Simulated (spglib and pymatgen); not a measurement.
# SiSe2 structure problem

```
SiSe2
1.0
    6.50278     0.00000     0.00000
    0.00000    17.33356     0.00000
   -1.23681     0.00000     6.13045
Si Se
8 16
Direct
  0.11866   0.06454   0.12076
  0.88134   0.93546   0.87924
  0.88134   0.56454   0.37924
  0.11866   0.43546   0.62076
  0.35109   0.19542   0.35169
  0.64891   0.80458   0.64831
  0.64891   0.69542   0.14831
  0.35109   0.30458   0.85169
  0.99862   0.17874   0.23341
  0.00138   0.82126   0.76659
  0.00138   0.67874   0.26659
  0.99862   0.32126   0.73341
  0.47566   0.30555   0.22186
  0.52434   0.69445   0.77814
  0.52434   0.80555   0.27814
  0.47566   0.19445   0.72186
  0.47133   0.08066   0.24425
  0.52867   0.91934   0.75575
  0.52867   0.58066   0.25575
  0.47133   0.41934   0.74425
  0.00902   0.45411   0.25433
  0.99098   0.54589   0.74567
  0.99098   0.95411   0.24567
  0.00902   0.04589   0.75433
```

**Question.** Give the reciprocal lattice vectors (with 2π) and the volume of the Brillouin zone.

**Answer.** rows in 1/Å:
```
0.9662  0.0000  0.1949
0.0000  0.3625  0.0000
0.0000  0.0000  1.0249
```

Zone volume 0.3590 Å⁻³.

**Question.** Reduce the Γ-centred 7×3×7 Monkhorst–Pack mesh by symmetry and time reversal: how many points are left?

**Answer.** 50 of 147.

Coordinates from mp-1250007 of the Materials Project (computed, not measured). (spglib and pymatgen; tolerance 0.01 Å.)
